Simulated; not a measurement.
Input for the program: R-B3LYP/def2-TZVPPD on CH4O (SMILES CO) with ghost functions, monomers drawn apart or pushed together. Files ending in .json are basis or fitting sets from the Basis Set Exchange.

Input for the program:
```yaml
crystal:
  periodic: [false, false, false]
  atoms:
    - {symbol: C, position_ang: [-0.23133571, 0.40553956, 5.35433554]}
    - {symbol: O, position_ang: [0.43400315, -0.66612864, 4.71024086]}
    - {symbol: H, position_ang: [0.18376642, 1.38139249, 5.07421661]}
    - {symbol: H, position_ang: [-0.09376743, 0.27243665, 6.42724786]}
    - {symbol: H, position_ang: [-1.30809584, 0.41233678, 5.14541004]}
    - {symbol: H, position_ang: [0.31552737, -0.56236377, 3.75619297]}
basis:
  gaussian:
    orbitals: def2-TZVPPD.json
    ghost_atoms:
      - {symbol: P, position_ang: [-0.42108893, 0.09915335, 0.32329410]}
      - {symbol: H, position_ang: [-1.76833020, 0.27508622, -0.07530665]}
      - {symbol: H, position_ang: [0.04392685, 1.26213549, -0.33703987]}
      - {symbol: H, position_ang: [-0.10115454, -0.77226859, -0.74561368]}
hamiltonian:
  xc: {name: B3LYP}
scf: {lower_state_search: off}
```

### Question
What total energy does the run end on?

### Answer
-115.7804 hartree.
